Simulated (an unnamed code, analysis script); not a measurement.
# YRh: energy and field at fixed moment, checked by hand

For YRh, rebuild E(M) from the holding fields alone, and find where a free run should settle.

Main program and level: unnamed code; PBE, PAW set soft_1.

### Step 1. Set-up

It takes space group Pm-3m (No. 221, cubic). The conventional cell has a = 3.407 Å, b = 3.407 Å, c = 3.407 Å, α = 90.00°, β = 90.00°, γ = 90.00°. Y has 8 Rh at 2.95 Å nearest. Nearest to Rh lie 8 Y at 2.95 Å. Farther neighbours are not listed.

### Step 2. One of the runs

File input.yaml:

```yaml
crystal:
  lattice:
    - [3.407, 0.0, 0.0]
    - [0.0, 3.407, 0.0]
    - [0.0, 0.0, 3.407]
  atoms:
    - { symbol: "Y", position: [0.5, 0.5, 0.5] }
    - { symbol: Rh, position: [0.0, 0.0, 0.0], spin: 0.1 }
magnetization:
  spin_polarized: true
  initial_magnetization: 0.1
  spin_locking: { lock_magnetization: hard }
kpoints:
  mp_grid: { grid: [11, 11, 11] }
hamiltonian:
  xc: pbe
  pseudopotentials: { kind: paw, paw: { folder: soft_1 } }
scf:
  occupations: { method: cold, width: 0.1 }
  max_iter: 120
  convergence: { dr2_threshold: 1.0e-08 }
  lower_state_search: "off"
basis:
  ecutwfc: 420.0
```

On the command line:

```sh
$ dft run input.yaml --threads 1 --pin off --max-ram 2560MiB --backend cpu --events-out ev --progress --plain --runs-dir out
```

Numbers of over 12 decimals in the logs are rounded to 6 here.

What it wrote:

```text
Engine: dft, aarch64-unknown-linux-gnu
Pseudopotentials: kind: paw
Pseudopotential: Y, paw, valence charge 11, recommended cutoff 420 eV (normal), soft_1/Y.paw
Pseudopotential: Rh, paw, valence charge 17, recommended cutoff 420 eV (normal), soft_1/Rh.paw
Functional definition: PBE
  parameter kappa = 0.804
  parameter beta = 0.066725
  exchange = pbe_x(kappa = kappa, mu = beta*pi^2/3)
[...]
E_nonlocal   = 327.100161
  E_hartree    = 911.203695
  E_xc         = -382.124896
  E_vxc        = -460.895847  (∫ρ·V_xc dr)
  E_paw        = -6420.327808  (= ΣΔE_a)
  E_vpaw       = -329.351800  (= ΣTr[D̂ρ^β])
  E_aug_tail   = 0.000060  (compensation charges beyond the density's cutoff)
  E_ewald      = -3092.132659
  E_smearing   = -0.000646  (= −TS)
  E_closure    = 0.000000  (closes the sum)
  Σ components = -10253.290827   (vs F -10253.290827, Δ=0.00e0)
[key lines of the parts left out:]
SCF converged after 11 iterations
Magnetization: 0.1000 μB (14.0500 up, 13.9500 down)
Free energy (F): -10253.290827 eV
Fermi energy:    15.707307 (↑ 15.838866, ↓ 15.575749) eV
```

Elapsed: 3.8 s, on 1 thread of Arm Neoverse V2, shared host; peak memory 0.3 GiB.

### Step 3. The table

The runs differ in the fixed total moment M alone. Energies count from a run without spin. The field is B = (E_F↑ − E_F↓)/2μB.

| M (μB a cell) | E (meV a cell) | B (T) |
| --- | --- | --- |
| 0.1 | 8.34 | 2273 |
| 0.2 | 27.53 | 4347 |
| 0.3 | ? | 5552 |
| 0.4 | 91.64 | 6616 |
| 0.5 | 131.96 | 7298 |
| 0.6 | 176.02 | 7909 |
| 0.7 | 223.49 | 8524 |
| 0.8 | 276.52 | 10282 |
| 0.9 | 343.14 | 12775 |

Wanted: E at M = 0.3 μB.

### Step 4. The relation

Moving δN electrons from the down to the up channel costs (E_F↑ − E_F↓) δN and raises M by 2 μB δN, so dE/dM = (E_F↑ − E_F↓)/2μB = B, and one tesla is 0.05788 meV per μB. Between neighbours the trapezoid rule gives ΔE ≈ ½ (B₁ + B₂) ΔM × 0.05788:

| from M | to M | ΔE by the rule (meV) | ΔE of the runs (meV) |
| --- | --- | --- | --- |
| 0.1 | 0.2 | 19.16 | 19.19 |
| 0.2 | 0.3 | 28.65 | ? |
| 0.3 | 0.4 | 35.22 | ? |
| 0.4 | 0.5 | 40.27 | 40.32 |
| 0.5 | 0.6 | 44.01 | 44.07 |
| 0.6 | 0.7 | 47.56 | 47.47 |
| 0.7 | 0.8 | 54.43 | 53.03 |
| 0.8 | 0.9 | 66.73 | 66.61 |

So E(0.3) ≈ 27.53 + ½ × (4347 + 5552) × 0.1 × 0.05788 = 56.18 meV.

### Step 5. Outcome

```
predicted energy : 56.2 meV
computed energy  : 56.1 meV
```

In words: The rule predicts 56.18 meV, and the run gave 56.12 meV; the trapezoid rule takes B as linear between the points. The field is positive throughout, so E rises with M over the whole range and no moment in it is held without a field. Only parallel starts were used; spin–orbit coupling and spin fluctuations are left out. In doubt: the program's search for lower states was switched off, so a lower magnetic state than those reached may exist.

[Logs and program files are shortened in this print: banners, set-up blocks, solver, clock and traceback lines can be left out without a mark of their own.]

[Logs are printed without paths, hosts, clocks, repeated set-up lines and the standing remarks that a program may print on its own settings, such as how far it seeks lower states.]

[Hosts, paths, dates, database ids (printed as entryN), source tags and the programs' standing remarks are cut or masked in the printed files.]
